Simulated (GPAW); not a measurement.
Band structure of VPt2 (P1, 3 atoms in the cell).

```xyz
3
Lattice="-1.3611 1.9024 4.1845 1.3611 -1.9024 4.1845 1.3611 1.9024 -4.1845" Properties=species:S:1:pos:R:3 pbc="T T T"
V      0.0358    -0.0102    -0.0157
Pt    -0.0476     0.0602     5.5521
Pt     0.0118    -0.0500     2.8326
```

Method: LDA (Perdew-Wang 92), GPAW PAW datasets LDA (gpaw-data 1.0.1) (plane waves; GPAW).

Settings: mode = pw; ecut = 800 eV; xc = LDA; kpts = 5 7 8; mesh shift (steps) = 0 0 0; occupations.name = methfessel-paxton; occupations.width = 0.136 eV; occupations.order = 0; nbands = -11; convergence.density = 1e-05 e/electron; symmetry.symmorphic = false; symmetry.tolerance = 0.0005; maxiter = 150; bandpath_npoints = 40.

The starting cell comes from a database of computed structures (which also holds hypothetical and non-ambient phases and stackings), without a prior relaxation at this level. Its atoms were displaced at random from the sites of space group no. 71. Spin-orbit coupling is off. Spin polarisation is off.

Levels in eV from the Fermi level, bands 20 to 26:
```json
[
 {"point": "Γ", "20": "-1.91", "21": "-1.49", "22": "-1.01", "23": "-0.76", "24": "0.01", "25": "0.98", "26": "1.58"},
 {"point": "X", "20": "-1.19", "21": "-0.32", "22": "0.70", "23": "0.90", "24": "0.97", "25": "1.17", "26": "1.48"},
 {"point": "L", "20": "-1.39", "21": "-1.01", "22": "-0.16", "23": "0.35", "24": "1.19", "25": "1.37", "26": "2.39"},
 {"point": "T", "20": "-1.55", "21": "-0.50", "22": "0.08", "23": "0.18", "24": "0.77", "25": "1.25", "26": "2.10"},
 {"point": "W", "20": "-1.64", "21": "-0.94", "22": "-0.65", "23": "0.47", "24": "0.95", "25": "2.15", "26": "3.17"},
 {"point": "R", "20": "-1.10", "21": "0.36", "22": "0.78", "23": "0.98", "24": "1.30", "25": "1.82", "26": "1.92"},
 {"point": "X1", "20": "-1.19", "21": "-0.32", "22": "0.70", "23": "0.90", "24": "0.97", "25": "1.17", "26": "1.48"},
 {"point": "Z", "20": "-1.76", "21": "-1.11", "22": "-0.84", "23": "-0.49", "24": "1.37", "25": "1.49", "26": "1.60"},
 {"point": "Y", "20": "-2.22", "21": "-1.32", "22": "-1.25", "23": "-0.68", "24": "-0.56", "25": "0.73", "26": "1.01"},
 {"point": "S", "20": "-1.75", "21": "-1.31", "22": "-0.97", "23": "-0.47", "24": "-0.23", "25": "0.95", "26": "1.06"},
 {"point": "L1", "20": "-1.39", "21": "-1.01", "22": "-0.16", "23": "0.35", "24": "1.19", "25": "1.37", "26": "2.39"}
]
```

Bands cross the Fermi level along this path, so the cell is metallic at this level.
